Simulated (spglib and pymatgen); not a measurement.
Cu₂As₄S₃Cl₂: monoclinic, a = 6.2716 Å, b = 7.0731 Å, c = 11.9936 Å, α = 90.00°, β = 102.83°, γ = 90.00°.

Task: Compute d for (-1 1 3) and (112) and their interplanar angle.

Result: d(-1 1 3) = 3.263 Å, d(112) = 3.363 Å, angle between normals 63.8°; both lie in the zone [-1 5 -2].

Task: Give the spacings of the planes (223) and (-1 0 2) and the angle between them.

Result: d(223) = 1.857 Å, d(-1 0 2) = 4.791 Å, angle between normals 93.3°; both lie in the zone [4 -7 2].

Task: Compute d for (322) and (2 3 -2) and their interplanar angle.

Result: d(322) = 1.607 Å, d(2 3 -2) = 1.853 Å, angle between normals 43.2°; both lie in the zone [-2 2 1].

The structure is the DFT-relaxed one (GGA, GGA+U or r2SCAN) of Materials Project entry mp-560845. By spglib and pymatgen, symprec 0.01 Å.
